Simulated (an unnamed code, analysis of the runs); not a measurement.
# Conductance against length: 1,4-phenylene with thiolate ends, between Au (111) faces with adatoms, and longer members, part 2 of 4

Aim: the decay constant of the conductance with molecular length.

unnamed code; DFT PBE, plane waves, PAW; relaxation of a junction, electrodes held but for their tips (the session's first sound run).

So far. Step 2 (Relaxing the junction, 86 atoms, molecule oligophenyl …): The largest force component on a free atom ends at 0.038 eV/Å, under the limit of 0.05. The apex atoms end 8.54 Å apart, and their nearest bridge atoms lie at 2.30 Å (Au–S) and 2.30 Å (Au–S).

## Step 3: Transmission between the leads, 86 atoms, molecule oligophenyl 1, thiolate ends, units 1

This step: DFT PBE, plane waves, PAW; transmission of a junction between electrodes (unnamed code).

The cell is now read as a scatterer between two semi-infinite leads, named by two sites one period apart. The scattering states in its self-consistent potential are matched to the leads' states at each energy. A mesh across the current samples the surface zone of the faces.

Input file input.yaml:

```yaml
crystal:
  lattice:
    - [8.8246926292, 0.0, 0.0]
    - [4.4123463146, 7.6424079975, 0.0]
    - [0.0, 0.0, 29.6112781909]
  atoms:
    - { symbol: Au, position: [0.722222222, 0.722222222, 5.0e-10] }
    - { symbol: Au, position: [0.722222222, 0.055555556, 5.0e-10] }
    - { symbol: Au, position: [0.722222222, 0.388888889, 5.0e-10] }
    - { symbol: Au, position: [0.055555556, 0.722222222, 5.0e-10] }
    - { symbol: Au, position: [0.055555556, 0.055555556, 5.0e-10] }
    - { symbol: Au, position: [0.055555556, 0.388888889, 5.0e-10] }
    - { symbol: Au, position: [0.388888889, 0.722222222, 5.0e-10] }
    - { symbol: Au, position: [0.388888889, 0.055555556, 5.0e-10] }
    - { symbol: Au, position: [0.388888889, 0.388888889, 5.0e-10] }
    - { symbol: Au, position: [0.833333333, 0.833333333, 0.081110215] }
    - { symbol: Au, position: [0.833333333, 0.166666667, 0.081110215] }
    - { symbol: Au, position: [0.833333333, 0.5, 0.081110215] }
    - { symbol: Au, position: [0.166666667, 0.833333333, 0.081110215] }
    - { symbol: Au, position: [0.166666667, 0.166666667, 0.081110215] }
    - { symbol: Au, position: [0.166666667, 0.5, 0.081110215] }
    - { symbol: Au, position: [0.5, 0.833333333, 0.081110215] }
    - { symbol: Au, position: [0.5, 0.166666667, 0.081110215] }
    - { symbol: Au, position: [0.5, 0.5, 0.081110215] }
    - { symbol: Au, position: [0.944444444, 0.944444444, 0.1622204295] }
    - { symbol: Au, position: [0.944444444, 0.277777778, 0.1622204295] }
    - { symbol: Au, position: [0.944444444, 0.611111111, 0.1622204295] }
    - { symbol: Au, position: [0.277777778, 0.944444444, 0.1622204295] }
    - { symbol: Au, position: [0.277777778, 0.277777778, 0.1622204295] }
    - { symbol: Au, position: [0.277777778, 0.611111111, 0.1622204295] }
    - { symbol: Au, position: [0.611111111, 0.944444444, 0.1622204295] }
    - { symbol: Au, position: [0.611111111, 0.277777778, 0.1622204295] }
    - { symbol: Au, position: [0.611111111, 0.611111111, 0.1622204295] }
    - { symbol: Au, position: [0.055555556, 0.055555556, 0.2433306435] }
    - { symbol: Au, position: [0.055555556, 0.388888889, 0.2433306435] }
    - { symbol: Au, position: [0.055555556, 0.722222222, 0.2433306435] }
    - { symbol: Au, position: [0.388888889, 0.055555556, 0.2433306435] }
    - { symbol: Au, position: [0.388888889, 0.388888889, 0.2433306435] }
    - { symbol: Au, position: [0.388888889, 0.722222222, 0.2433306435] }
    - { symbol: Au, position: [0.722222222, 0.055555556, 0.2433306435] }
    - { symbol: Au, position: [0.722222222, 0.388888889, 0.2433306435] }
    - { symbol: Au, position: [0.722222222, 0.722222222, 0.2433306435] }
    - { symbol: Au, position: [0.4936577415, 0.4962073138, 0.315306218] }
    - { symbol: S, position: [0.3817063362, 0.3964106837, 0.3705576943] }
    - { symbol: C, position: [0.4497317939, 0.4518181342, 0.4195095668] }
    - { symbol: C, position: [0.6129950919, 0.4450423467, 0.4223354762] }
    - { symbol: C, position: [0.6620249839, 0.4938649248, 0.4614403169] }
    - { symbol: C, position: [0.5502682061, 0.5481818658, 0.4993802203] }
    - { symbol: C, position: [0.3870049081, 0.5549576533, 0.4965543109] }
    - { symbol: C, position: [0.3379750161, 0.5061350752, 0.4574494702] }
    - { symbol: S, position: [0.6182936638, 0.6035893163, 0.5483320928] }
    - { symbol: H, position: [0.7009556428, 0.3988181497, 0.3933291845] }
    - { symbol: H, position: [0.7886887232, 0.486771856, 0.4636420064] }
    - { symbol: H, position: [0.2990443572, 0.6011818503, 0.5255606026] }
    - { symbol: H, position: [0.2113112768, 0.513228144, 0.4552477807] }
    - { symbol: Au, position: [0.5063422585, 0.5037926862, 0.6035835691] }
    - { symbol: Au, position: [0.277777778, 0.277777778, 0.6755591435] }
    - { symbol: Au, position: [0.277777778, 0.611111111, 0.6755591435] }
    - { symbol: Au, position: [0.277777778, 0.944444444, 0.6755591435] }
    - { symbol: Au, position: [0.611111111, 0.277777778, 0.6755591435] }
    - { symbol: Au, position: [0.611111111, 0.611111111, 0.6755591435] }
    - { symbol: Au, position: [0.611111111, 0.944444444, 0.6755591435] }
    - { symbol: Au, position: [0.944444444, 0.277777778, 0.6755591435] }
    - { symbol: Au, position: [0.944444444, 0.611111111, 0.6755591435] }
    - { symbol: Au, position: [0.944444444, 0.944444444, 0.6755591435] }
    - { symbol: Au, position: [0.388888889, 0.388888889, 0.7566693575] }
    - { symbol: Au, position: [0.388888889, 0.722222222, 0.7566693575] }
    - { symbol: Au, position: [0.388888889, 0.055555556, 0.7566693575] }
    - { symbol: Au, position: [0.722222222, 0.388888889, 0.7566693575] }
    - { symbol: Au, position: [0.722222222, 0.722222222, 0.7566693575] }
    - { symbol: Au, position: [0.722222222, 0.055555556, 0.7566693575] }
    - { symbol: Au, position: [0.055555556, 0.388888889, 0.7566693575] }
    - { symbol: Au, position: [0.055555556, 0.722222222, 0.7566693575] }
    - { symbol: Au, position: [0.055555556, 0.055555556, 0.7566693575] }
    - { symbol: Au, position: [0.5, 0.5, 0.837779572] }
    - { symbol: Au, position: [0.5, 0.833333333, 0.837779572] }
    - { symbol: Au, position: [0.5, 0.166666667, 0.837779572] }
    - { symbol: Au, position: [0.833333333, 0.5, 0.837779572] }
    - { symbol: Au, position: [0.833333333, 0.833333333, 0.837779572] }
    - { symbol: Au, position: [0.833333333, 0.166666667, 0.837779572] }
    - { symbol: Au, position: [0.166666667, 0.5, 0.837779572] }
    - { symbol: Au, position: [0.166666667, 0.833333333, 0.837779572] }
    - { symbol: Au, position: [0.166666667, 0.166666667, 0.837779572] }
    - { symbol: Au, position: [0.611111111, 0.611111111, 0.9188897865] }
    - { symbol: Au, position: [0.611111111, 0.944444444, 0.9188897865] }
    - { symbol: Au, position: [0.611111111, 0.277777778, 0.9188897865] }
    - { symbol: Au, position: [0.944444444, 0.611111111, 0.9188897865] }
    - { symbol: Au, position: [0.944444444, 0.944444444, 0.9188897865] }
    - { symbol: Au, position: [0.944444444, 0.277777778, 0.9188897865] }
    - { symbol: Au, position: [0.277777778, 0.611111111, 0.9188897865] }
    - { symbol: Au, position: [0.277777778, 0.944444444, 0.9188897865] }
    - { symbol: Au, position: [0.277777778, 0.277777778, 0.9188897865] }
kpoints:
  mp_grid: { grid: [4, 4, 1] }
scf:
  occupations: { method: fermi_dirac, width: 0.1 }
hamiltonian:
  xc: pbe
output:
  transmission: { leads: [[77, 0]], e_range: [-0.7, 0.7], de: 0.035, kmesh: [4, 4] }
  dos: { projected: true, e_range: [-5, 4] }
  write_potential: true
  write_density: true
  volumetric_format: npy
```

Command:

```console
$ dft run input.yaml --threads 16 --pin off --max-ram 61440MiB --backend cuda --events-out ev --progress --plain --runs-dir out --max-vram 78GiB
```

Numbers of over 12 decimals in the logs are rounded to 6 here.

Output:

```text
[...]
Crystal: 86 atoms, lattice volume = 1997.041 Å³
Basis set: ecut = 420 eV, 39081 PW (Γ)
Bands: 868, of which v1, the nominal top of the filled ones, is band 723 counted from 1 (722 counted from 0)
Symmetry: 2 space group operations
[...]
k-points: 10 of 16
[...]
SCF iter   1: F=—  HF=-976417.030170 eV  |F-HF|=—  |Δ(HF+E_count)|=         —  Δρ=4.68e-3  dr2=2.17e1  ethr=1.77e-3  ⟨swp⟩=6.0  Hψ=32983  notcnv=0  defer=570
[...]
SCF iter   6: F=—  HF=-976416.541628 eV  |F-HF|=—  |Δ(HF+E_count)|=   2.49e-2  Δρ=3.32e-5  dr2=1.03e-4  ethr=6.61e-8  ⟨swp⟩=2.0  Hψ=12010  notcnv=0  defer=933
[...]
SCF iter   8: F=—  HF=-976416.564461 eV  |F-HF|=—  |Δ(HF+E_count)|=   6.05e-7  Δρ=5.67e-6  dr2=2.23e-6  ethr=6.38e-10  ⟨swp⟩=2.0  Hψ=12146  notcnv=0  defer=935
[...]
SCF iter  10: F=-976416.564461 eV  HF=-976416.564461 eV  |F-HF|=3.80e-8  |Δ(HF+E_count)|=   5.74e-8  Δρ=1.11e-6  dr2=5.02e-8  ethr=6.92e-12  ⟨swp⟩=13.8  Hψ=39917  notcnv=0
SCF 1 converged in 10 iterations: F = -976416.564461 eV  dr2 = 5.02e-8
[...]
transmission: 46 of 460 steps passed
transmission: 93 of 460 steps passed
[...]
transmission: 460 of 460 steps passed
[...]
SCF converged after 10 iterations
[...]
--- Transmission ---
  basis      : 595 plane waves across, 46 finite elements along
  points     : 10, standing for a mesh of 4 x 4
  on the GPU : 10 of these points
  filling    : by the input's occupations and mesh, since the crystals that have channels conduct as metals do. If one of these is a semiconductor, that mesh has misplaced its level
  energies   : 41 from -0.700000 to 0.700000 eV about the Fermi level, 0.035000 eV apart; the leads are filled to 0.000000 eV, and channels, transmission and decay are at 0.000000 eV
  crystal 0  : Au9, at the sites [77, 0], period 2.4018 Å, over 19.21 Å; its Hamiltonian steps by up to 23.3 meV
    offset         : up to 0.0000 Å between an atom of the period and one for which it stands
    filled         : 4.1 meV over the level at which it is neutral
    channels       : 7.687500e0 a spin
    conductance    : 8.8265e14 S/m² at 300 K; may be off by some 0.0 % by where its bands' edges are placed, 11.4 % from the k-mesh, 0.0 % from the distance to neutral
  junction   : crystal 0 to crystal 0, -0.50 to 26.71 Å
    transmission   : 5.302226e-1 a spin
    conductance    : 6.1908e13 S/m² at 300 K (6.3627e13 on every other point, 6.1709e13 on every other energy)
    error estimate : 0.3 % from the energy spacing and 0.3 % from band edges of the leads and from resonances (wavevectors taken as independent; lower de), 14.0 % from the k-mesh, 28.6 % from the steps of its leads' Hamiltonians or their offsets (lay more layers), 2.3 % from the distance to neutral
    resistance     : 1.5020e-2 Ω µm² beyond half of each lead's own
```

The job ended after 3.1 min (1 × NVIDIA GB200 with 16 threads of Arm Neoverse V2, shared host; peak memory 18 GiB; 22 min of CPU time).

This step gave:

| Property | Result |
| --- | --- |
| energy at zero smearing | -976416.0509 eV |
| transmission at the energy nearest the Fermi level, one spin | 0.5302 |
| step of the lead's Hamiltonian | 23.3 meV |
| conductance of the junction | 0.5389 G₀ |
| conductance of the bulk lead, a 3×3 cell, mean over the mesh | 7.683 G₀ |
| channels of the bulk lead, one spin, mean over the mesh | 7.688 |

Transmission, one spin against energy, zero at the Fermi level:

```
energy (eV)  transmission, one spin
     -0.700                   0.165
     -0.630                   0.171
     -0.560                   0.190
     -0.490                   0.230
     -0.420                   0.310
     -0.350                   0.445
     -0.315                   0.540
     -0.245                   0.771
     -0.175                   0.959
     -0.140                   0.960
     -0.105                   0.885
     -0.035                   0.647
      0.000                   0.530
      0.035                   0.424
      0.105                   0.268
      0.175                   0.177
      0.245                   0.136
      0.315                   0.204
      0.350                   0.252
      0.420                  0.0880
      0.490                  0.0455
      0.560                  0.0341
      0.630                  0.0280
      0.700                  0.0239
```

Table of open channels of the lead, one spin by energy, zero at the Fermi level:

```
energy (eV)  open channels of the lead, one spin
     -0.700                                 5.62
     -0.665                                 5.81
     -0.595                                 5.81
     -0.560                                 5.81
     -0.490                                 5.81
     -0.455                                 5.81
     -0.420                                 6.56
     -0.350                                 6.56
     -0.315                                 7.31
     -0.280                                 7.69
     -0.210                                 7.69
     -0.175                                 7.69
     -0.105                                 7.69
     -0.070                                 7.69
     -0.035                                 7.69
      0.000                                 7.69
      0.035                                 7.69
      0.070                                 7.44
      0.105                                 7.69
      0.175                                 7.69
      0.210                                 7.31
      0.280                                 7.31
      0.315                                 7.31
      0.350                                 7.31
      0.420                                 7.31
      0.455                                 7.31
      0.490                                 7.31
      0.560                                 7.31
      0.595                                 7.31
      0.665                                 7.31
      0.700                                 7.31
```

The planar mean of the electrostatic potential energy, less the Fermi level oscillates, so the rows of the table below give means over windows of 1 Å about each position, cut where the curve ends. Its maxima inside the range that stand out by 2 % of the span (Å: eV): 1.2: 0.915, 3.7: 0.737, 5.9: 0.812, 10.2: 3.88, 13.0: 3.12, 14.2: 3.13, 16.9: 3.85, 21.2: 0.959, 23.5: 0.848, 26.1: 0.873, 28.3: 0.559. Its minima: 2.5: -15.9, 4.7: -16.2, 7.3: -16.0, 12.6: 2.27, 13.5: 1.65, 14.8: 2.22, 20.1: -15.7, 22.4: -16.2, 24.9: -16.1, 27.2: -16.2.

Table of planar mean of the electrostatic potential energy, less the Fermi level by z; means over each step:

```
z (Å)  planar mean of the electrostatic potential energy, less the Fermi level (eV)
    0                                                                         -13.8
    1                                                                         -2.68
    2                                                                         -10.8
    3                                                                         -7.84
    4                                                                         -4.88
    5                                                                         -13.1
    6                                                                         -1.69
    7                                                                         -12.7
    8                                                                         -4.17
    9                                                                          2.76
   10                                                                          3.43
   11                                                                          3.43
   12                                                                          3.09
   13                                                                          2.55
   14                                                                          2.37
   15                                                                          2.87
   16                                                                          3.42
   17                                                                          3.55
   18                                                                          2.79
   19                                                                         -1.21
   20                                                                         -13.5
   21                                                                         -2.59
   22                                                                         -10.8
   23                                                                         -7.99
   24                                                                         -4.82
   25                                                                         -13.0
   26                                                                         -1.70
   27                                                                         -13.0
   28                                                                         -5.06
   29                                                                         -7.36
```

By hand: the program gives 6.1908 × 10^13 S/m² over the cell's cross-section of 67.44 Å² = 6.744 × 10^-19 m², so one cell conducts 4.175 × 10^-5 S. Divided by G0 = 2e²/h = 7.748 × 10^-5 S this is 0.539 G0, a resistance of 24.0 kΩ.

The conductance is 0.539 G₀. The value hangs on where a semilocal functional puts the molecule's levels, which is known only roughly. The lead's Hamiltonian steps by 23.3 meV, which the program lets pass, though it counts in the error estimate. The largest term of the program's error estimate is 29 %, from the steps of its leads' Hamiltonians or their offsets.

## Step 4: Conductance and thermopower from T(E), 86 atoms

This step: Landauer integrals over the computed T(E), interpolated linearly between its energies (analysis of the runs above).

Conductance and thermopower are moments of T(E) over the thermal window; sliding the window along E stands for a gate that leaves T(E) rigid.

Numbers from this step:

* conductance at 300 K, interpolated from T(E): 0.5392 G₀
* thermopower at 300 K: 40.14 μV/K
* Lorenz number over L0: 0.9641

T(E) held rigid; rough near sharp steps of T(E). Conductance at 300 K against shift of the leads' level:

```
shift of the leads' level (eV)  conductance at 300 K (G₀)
                        -0.350                      0.461
                        -0.300                      0.595
                        -0.250                      0.745
                        -0.200                      0.868
                        -0.150                      0.906
                        -0.100                      0.836
                        -0.050                      0.696
                         0.000                      0.539
                         0.050                      0.399
                         0.100                      0.291
                         0.150                      0.216
                         0.200                      0.168
                         0.250                      0.157
                         0.300                      0.180
                         0.350                      0.190
```

T(E) held rigid; rough near sharp steps of T(E). Table of thermopower at 300 K by shift of the leads' level:

```
shift of the leads' level (eV)  thermopower at 300 K (μV/K)
                        -0.350                        -37.8
                        -0.300                        -34.8
                        -0.250                        -26.9
                        -0.200                        -13.8
                        -0.150                         2.65
                        -0.100                         18.6
                        -0.050                         31.2
                         0.000                         40.1
                         0.050                         45.5
                         0.100                         45.8
                         0.150                         41.7
                         0.200                         26.4
                         0.250                        -4.78
                         0.300                        -15.8
                         0.350                         15.9
```

The two levels move by half the bias each and T(E) is held rigid. Table of current from the zero-bias T(E) by bias:

```
bias (V)  current from the zero-bias T(E) (μA)
   0.000                                     0
   0.100                                   4.2
   0.200                                  8.51
   0.300                                  12.9
   0.400                                  17.1
   0.500                                  20.9
   0.600                                  24.1
   0.700                                  26.9
   0.800                                  29.1
```

By hand, Mott's formula: S = −(π²k²T/3e) d ln T/dE, and π²k²T/3e = 7.33 μV/K × eV at 300 K. The computed T is 0.770 at -0.070 eV and 0.331 at +0.070 eV, so d ln T/dE ≈ -6.02 per eV and S ≈ 44.2 μV/K, against 40.1 from the integrals.

The thermopower is 40.1 μV/K. The Lorenz ratio is 0.96, where the Wiedemann-Franz law gives 1. These values rest on a semilocal level alignment and on the mesh across the current. Moving the level by up to 0.1 eV either way gives 19 to 46 μV/K.

(Part 2 of 4 ends here.)

[Logs are printed without paths, hosts, clocks, repeated set-up lines and the standing remarks that a program may print on its own settings, such as how far it seeks lower states.]

[Hosts, paths, dates, database ids (printed as entryN), source tags and the programs' standing remarks are cut or masked in the printed files.]
